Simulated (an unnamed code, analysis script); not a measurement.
## Free-standing triangular Ni monolayer, spacing 2.48 Å: exchange couplings from spin spirals, by hand

Spin spirals of a free-standing triangular Ni monolayer, spacing 2.48 Å were computed at several wavevectors. Derive the leading couplings by hand from a few of them, and predict one that is withheld.

Calculated with the unnamed code; PBE, PAW set soft_1.

**1. The structure**

The cell holds 1 atom: 1 Ni. Cell: a = 2.480 Å, b = 2.480 Å, c = 14.000 Å, α = 90.0°, β = 90.0°, γ = 120.0°. An idealised lattice of chosen spacing, in vacuum. Vacuum lies along c.

**2. One of the runs**

The input, input.yaml:

```yaml
crystal:
  lattice:
    - [2.48, 0.0, 0.0]
    - [-1.24, 2.147743, 0.0]
    - [0.0, 0.0, 14.0]
  atoms:
    - { symbol: Ni, position: [0.0, 0.0, 0.5], spin: 0.93, spin_axis: [0.34202, 0.0, 0.939693] }
kpoints:
  mp_grid: { grid: [24, 24, 1] }
hamiltonian:
  xc: pbe
  noncollinear_xc: spin_density_matrix_gradient
  pseudopotentials: { kind: paw, paw: { folder: soft_1 } }
scf:
  occupations: { method: fermi_dirac, width: 0.05 }
  max_iter: 120
  convergence: { dr2_threshold: 1.0e-08 }
  lower_state_search: "off"
basis:
  ecutwfc: 420.0
magnetization:
  noncollinear: true
  spin_spiral: { q: [0.5, 0.0, 0.0] }
  spin_locking: { lock_directions: true }
checkpoint:
  read: start
```

Started as:

```console
> dft run input.yaml --threads 1 --pin off --max-ram 2048MiB --backend cpu --events-out ev --progress --plain --runs-dir out
```

Numbers of over 12 decimals in the logs are rounded to 6 here.

The log of the run:

```text
[...]
E_xc         = -110.049950
  E_vxc        = -141.716295  (∫ρ·V_xc dr)
  E_paw        = -1659.402073  (= ΣΔE_a)
  E_vpaw       = -603.894977  (= ΣTr[D̂ρ^β])
  E_aug_tail   = 0.000940  (compensation charges beyond the density's cutoff)
  E_constr_dc  = 0.000338  (∫m·b dr)
  E_ewald      = 2457.566876
  E_smearing   = -0.019305  (= −TS)
  E_closure    = 0.000000  (closes the sum)
  E_penalty    = 0.000322  (constraint; not in F)
  Σ components = -5838.444890   (vs F -5838.444890, Δ=0.00e0)
[key lines of the parts left out:]
SCF converged after 22 iterations
Magnetization: |M| = 0.8426 μB,  M = (+0.2832, -0.0000, +0.7936) μB
Free energy (F): -5838.444890 eV
Fermi energy:    -1.899374 eV
```

Wall time 9.5 min (1 thread of Arm Neoverse V2, shared host); peak memory 1.8 GiB.

**3. The energies**

All runs are this input with another q; energies count from q = 0, for the one Ni atom of the cell, with the moments at 20° to the axis. The moment in the atom's sphere stays within 6 % of 0.955 μB.

| q (reciprocal lattice) | E(q) − E(0) (meV) |
| --- | --- |
| (0.167, 0, 0) | 5.32 |
| (0.25, 0, 0) | 9.35 |
| (0.333, 0, 0) | 13.21 |
| (0.5, 0, 0) | 15.16 |
| (0.417, 0.167, 0) | 17.52 |
| (0.333, 0.333, 0) | ? |
| (0.25, 0.25, 0) | 17.09 |
| (0.167, 0.167, 0) | 12.06 |
| (0.083, 0.083, 0) | 4.30 |

Wanted: the energy at q = (0.333, 0.333, 0).

**4. The model**

With E = −Σ J_ij e_i·e_j over ordered pairs of unit vectors, a spiral of cone angle θ has e_i·e_j = cos²θ + sin²θ cos(2π q·n) for atoms a lattice vector n apart. So E(q) − E(0) = sin²θ Σ_shells J_s c_s(q), with c_s(q) = Σ_n [1 − cos(2π q·n)] over the vectors of shell s, and sin²θ = 0.117.

The nearest 3 shells of Ni: 6 atoms at 2.48 Å, 6 atoms at 4.30 Å and 6 atoms at 4.96 Å.

| q | c_1 | c_2 | c_3 |
| --- | --- | --- | --- |
| (0.167, 0, 0) | 2 | 5 | 6 |
| (0.25, 0, 0) | 4 | 8 | 8 |
| (0.333, 0, 0) | 6 | 9 | 6 |
| (0.5, 0, 0) | 8 | 8 | 0 |
| (0.417, 0.167, 0) | 8.464 | 4 | 5 |
| (0.333, 0.333, 0) | 9 | 0 | 9 |
| (0.25, 0.25, 0) | 8 | 4 | 8 |
| (0.167, 0.167, 0) | 5 | 8 | 9 |
| (0.083, 0.083, 0) | 1.536 | 4 | 5 |

**5. Solving for the couplings**

3 wavevectors fix 3 couplings:

- 0.234 J_1 + 0.585 J_2 + 0.702 J_3 = 5.32 meV, at q = (0.167, 0, 0)
- 0.936 J_1 + 0.936 J_2 + 0 J_3 = 15.16 meV, at q = (0.5, 0, 0)
- 0.936 J_1 + 0.468 J_2 + 0.936 J_3 = 17.09 meV, at q = (0.25, 0.25, 0)

The solution is J_1 = 16.1 meV, J_2 = 0.118 meV and J_3 = 2.12 meV. The other points test it:

| q | from the model (meV) | computed (meV) |
| --- | --- | --- |
| (0.25, 0, 0) | 9.62 | 9.35 |
| (0.333, 0, 0) | 12.90 | 13.21 |
| (0.417, 0.167, 0) | 17.22 | 17.52 |
| (0.167, 0.167, 0) | 11.75 | 12.06 |
| (0.083, 0.083, 0) | 4.19 | 4.30 |

At the withheld point, 1.053 × (16.1) + 0 × (0.118) + 1.053 × (2.12) = 19.2 meV.

**6. An ordering temperature**

In mean field, classical unit spins order at k_BT = (2/3) J(q*), where J(q) = J(0) − Σ J_s c_s(q) and q* makes it largest. Here J(0) = 6 × (16.1) + 6 × (0.118) + 6 × (2.12) = 110 meV. No wavevector on a grid of twelfths raises it, so q* = 0. T = 2 × 109.9 / (3 × 0.08617) = 850 K.

**7. What came out**

| Quantity | Value |
| --- | --- |
| predicted at the withheld point | 19.2 meV |
| computed there | 15.2 meV |
| J_1 | 16.1 meV |
| J_2 | 0.118 meV |
| J_3 | 2.12 meV |
| mean-field temperature by hand | 850 K |

What this shows: The model predicts 19.2 meV at the withheld point, and the run gave 15.2 meV, a miss of 23 % of the energy range, so the prediction fails. The points that fix the couplings were chosen among well-conditioned sets, weighing the miss at the visible test points against simple coefficients; there 3 shells miss by up to 0.31 meV, 1.8 % of the range. A least-squares fit of 5 shells to the points with a result, r.m.s. miss 0.45 meV, gives J_1 = 15.4, J_2 = 2.22 and J_3 = 1.51 meV and 850 K. In a sheet or chain isotropic couplings give no order above 0 K, so this temperature is only a scale. No spin–orbit coupling is included. Energies are free energies at a smearing of 0.05 eV, and with partly filled levels differences shift, at times strongly, as the smearing goes to zero. The cell was taken as built, with atoms unrelaxed. In doubt: the program's search for lower states was switched off, so a lower magnetic state than those reached may exist.

[Logs and program files are shortened in this print: banners, set-up blocks, solver, clock and traceback lines can be left out without a mark of their own.]

[Logs are printed without paths, hosts, clocks, repeated set-up lines and the standing remarks that a program may print on its own settings, such as how far it seeks lower states.]

[Hosts, paths, dates, database ids (printed as entryN), source tags and the programs' standing remarks are cut or masked in the printed files.]
